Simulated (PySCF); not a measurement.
**Computed properties of ethyl acetate (C₄H₈O₂), SMILES CCOC(=O)C**

C4H8O2, SMILES O(C(=O)C)CC. Geometry optimised at r2SCAN-D4/def2-SVP. Other conformers were not sampled. All values are computed for the isolated molecule unless a solvent is named; none is compared with measurement here.

**Structure.** All 36 harmonic modes at r2SCAN-D4/def2-SVP (PySCF) are real, so it is a minimum. With heavy atoms numbered as in [CH3:1][CH2:2][O:3][C:4]([CH3:5])=[O:6], the shortest bond between them is C4–O6 at 1.208 Å and the longest C1–C2 at 1.514 Å.

**Vibrations.** The strongest infrared lines (harmonic, unscaled, degenerate partners summed) lie at 1261 cm⁻¹ (317 km/mol, C 57 %, H 33 %, O 11 %), 1837 cm⁻¹ (226 km/mol, C 64 %, O 34 %), 1078 cm⁻¹ (90 km/mol, C 50 %, O 29 %, H 21 %). The softest mode is at 43 cm⁻¹ and the zero-point energy is 73.9 kcal/mol.

**Electronic structure.** CAM-B3LYP/def2-TZVP (PySCF) places the frontier levels at -9.42 and 1.50 eV, a gap of 10.92 eV, and gives a dipole moment of 1.87 D and a mean polarisability of 55.2 bohr³.

**Excitations.** TDDFT-CAM-B3LYP/def2-SVPD (PySCF) has S1 at 5.90 eV (210 nm, f = 0.001, dark); the most intense of the 10 singlets computed lies at 8.08 eV (f = 0.14). T1 (TDA) is at 5.39 eV. No vertical singlet excitation falls in the visible range (under 3.1 eV).

**NMR.** GIAO shifts at PBE0/pcSseg-1 (PySCF) (non-relativistic, atoms alike by connectivity averaged): ¹³C from 17.8 to 178.3 ppm against TMS; ¹H from 1.5 to 4.4 ppm against TMS.
